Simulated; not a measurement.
GeSi (SMILES [Si]=[Ge]), triplet, geometry from GFN2-xTB. Base run: BLYP/6-31G*.

The input:
Input for the program:
```yaml
crystal:
  periodic: [false, false, false]
  atoms:
    - {symbol: Si, position_ang: [-0.00000000, -0.00000000, -1.58456103]}
    - {symbol: Ge, position_ang: [0.00000000, 0.00000000, 0.69324545]}
basis:
  gaussian:
    orbitals: 6-31G*
hamiltonian:
  xc: blyp
magnetization: {spin_polarized: true, initial_magnetization: 2}
```

Each row names what was changed in the base input (with any setting that the change needs).

| change | ΔE vs base (mEh) |
|---|---|
| base | 0.000 |
| fitting.mean_field = def2-universal-JKFIT | -0.037 |
| forces = on | 0.000 |
| final_grid = 14, 28, 59 | 0.000 |
| final_grid = 4, 8, 17 | -0.065 |
| point_charge = charge:-1.0 position_ang:-0.0636, -3.0388, 2.3636 | -15.818 |
| lower_state_search = full | 0.000 |
| point_charge = charge:1.0 position_ang:3.4276, -2.2944, -0.1022 | -11.155 |
| final_grid = 6, 12, 29 | 0.000 |
| lower_state_search = off | 0.013 |
| nuclear_model = gaussian | 8.584 |
